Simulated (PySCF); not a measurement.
Gas-phase reaction: N2 = 2 N

Method: PySCF energies plus ideal-gas RRHO corrections (1 bar). 'Table' is the NASA 1993 thermochemical table (part measured, part estimated). † marks an energy on the PBE0/def2-TZVP geometry and frequencies. MP2 freezes the core. Open shells (unrestricted): N (multiplicity 4); the rest are closed-shell singlets. B3LYP is the form with VWN-RPA correlation. MP2 isn't extrapolated to the basis-set limit; its ΔH°(298 K) is 902.7 kJ in def2-SVP and 945.6 kJ in def2-TZVPP. The harmonic model lacks anharmonicity and excited electronic states, which grow with temperature; levels with a mode under 35 cm⁻¹ are left out.

| level | ΔH°(298 K), kJ | minus table | ΔG°(600 K), kJ |
|---|---|---|---|
| table | 945.4 | - | 874.9 |
| B3LYP/def2-TZVP† | 947.9 | 2.5 | 877.4 |
| BLYP/def2-TZVP† | 991.7 | 46.3 | 921.1 |
| MP2/def2-TZVPP† | 945.6 | 0.2 | 875.0 |
| PBE0/def2-QZVP† | 931.4 | -14.0 | 860.8 |
| r2SCAN/def2-TZVP† | 908.0 | -37.4 | 837.5 |
| LDA/def2-TZVP† | 1104.9 | 159.5 | 1034.3 |
